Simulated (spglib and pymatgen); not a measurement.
```cif
data_O4Sb2Sm4
_chemical_formula_sum 'Sm4 Sb2 O4'
_space_group_name_H-M_alt 'I4/mmm'
_space_group_IT_number 139
_space_group_name_Hall '-I 4 2'
_cell_length_a 3.92591
_cell_length_b 3.92591
_cell_length_c 13.57859
_cell_angle_alpha 90.000
_cell_angle_beta 90.000
_cell_angle_gamma 90.000
loop_
_atom_site_label
_atom_site_type_symbol
_atom_site_symmetry_multiplicity
_atom_site_Wyckoff_symbol
_atom_site_fract_x
_atom_site_fract_y
_atom_site_fract_z
_atom_site_occupancy
Sm1 Sm 4 e 0.00000 0.00000 0.33589 1
Sb1 Sb 2 a 0.00000 0.00000 0.00000 1
O1 O 4 d 0.00000 0.50000 0.25000 1
```

### Question
What layers does a cut along (001) meet, and what is the surface unit cell?

### Answer
Surface mesh 3.926 Å × 3.926 Å, angle 90.0°, area 15.41 Å². The stacking repeats (up to a lateral shift) every 6.789 Å. Layers (atoms within 0.1 Å grouped), per mesh:

| layer | height (Å) | atoms | gap to next (Å) |
|---|---|---|---|
| 1 | 0.00 | Sm | 1.17 |
| 2 | 1.17 | O2 | 1.17 |
| 3 | 2.33 | Sm | 2.23 |
| 4 | 4.56 | Sb | 2.23 |

Coordinates from mp-1219180 of the Materials Project (computed, not measured). By spglib and pymatgen, symprec 0.01 Å.
